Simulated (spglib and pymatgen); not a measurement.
```
CELL_PARAMETERS angstrom
      0.00000     3.46706     3.46706
      3.46706     0.00000     3.46706
      3.46706     3.46706     0.00000
ATOMIC_POSITIONS crystal
  Ce 0.00000 0.00000 0.00000
  Mn 0.25000 0.25000 0.25000
  Ni 0.62380 0.12860 0.62380
  Ni 0.62380 0.62380 0.12860
  Ni 0.62380 0.62380 0.62380
  Ni 0.12860 0.62380 0.62380
```

Question: Compute the reciprocal basis b1, b2, b3 (a_i·b_j = 2π δ_ij).

Answer: rows in 1/Å:
```
-0.9061   0.9061   0.9061
 0.9061  -0.9061   0.9061
 0.9061   0.9061  -0.9061
```

Zone volume 2.976 Å⁻³.

Question: Reduce the Γ-centred 12×12×12 Monkhorst–Pack mesh by symmetry and time reversal: how many points are left?

Answer: 72 of 1728.

Coordinates from mp-5951 of the Materials Project (computed, not measured). By spglib and pymatgen, symprec 0.01 Å.
